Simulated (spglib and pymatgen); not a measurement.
## Ce2Ga10Pd: one structure

An unreduced description of a crystal follows.

```yaml
crystal:
  lattice:
    - [-13.43302, 15.76701, 16.60274]
    - [16.46345, -12.61250, -15.97000]
    - [-4.49594, 12.16145, 7.21199]
  atoms:
    - { symbol: Ce, position: [0.21038, 0.26568, 0.15666] }
    - { symbol: Ce, position: [0.21038, 0.97720, 0.15666] }
    - { symbol: Ga, position: [0.21038, 0.42382, 0.15666] }
    - { symbol: Ga, position: [0.71038, 0.56940, 0.15666] }
    - { symbol: Ga, position: [0.71038, 0.37144, 0.15666] }
    - { symbol: Ga, position: [0.21038, 0.51599, 0.15666] }
    - { symbol: Ga, position: [0.71038, 0.17348, 0.15666] }
    - { symbol: Ga, position: [0.71038, 0.67348, 0.15666] }
    - { symbol: Ga, position: [0.21038, 0.81906, 0.15666] }
    - { symbol: Ga, position: [0.71038, 0.06940, 0.15666] }
    - { symbol: Ga, position: [0.21038, 0.72689, 0.15666] }
    - { symbol: Ga, position: [0.71038, 0.87144, 0.15666] }
    - { symbol: Pd, position: [0.21038, 0.12144, 0.15666] }
```

Reduce this cell to its standard setting and name the space group.

Tetragonal, point group 4/mmm, Pearson symbol tI26; the primitive cell holds 13 atoms. Sites, in one of the equivalent choices of origin:

Space group I4/mmm (No. 139); a = b = 4.4198 Å, c = 26.1756 Å, α = β = γ = 90.00°

```json
[
 {"atom": "Ce", "site": "4e", "symmetry": "4mm", "x": "0.0000", "y": "0.0000", "z": "0.3558"},
 {"atom": "Ga", "site": "4e", "symmetry": "4mm", "x": "0.0000", "y": "0.0000", "z": "0.1976"},
 {"atom": "Ga", "site": "4e", "symmetry": "4mm", "x": "0.0000", "y": "0.0000", "z": "0.1055"},
 {"atom": "Ga", "site": "4d", "symmetry": "-4m2", "x": "0.0000", "y": "0.5000", "z": "0.2500"},
 {"atom": "Ga", "site": "8g", "symmetry": "2mm.", "x": "0.0000", "y": "0.5000", "z": "0.0520"},
 {"atom": "Pd", "site": "2b", "symmetry": "4/mmm", "x": "0.0000", "y": "0.0000", "z": "0.5000"}
]
```

The structure is the DFT-relaxed one (GGA, GGA+U or r2SCAN) of Materials Project entry mp-12746. (spglib and pymatgen; tolerance 0.01 Å.)
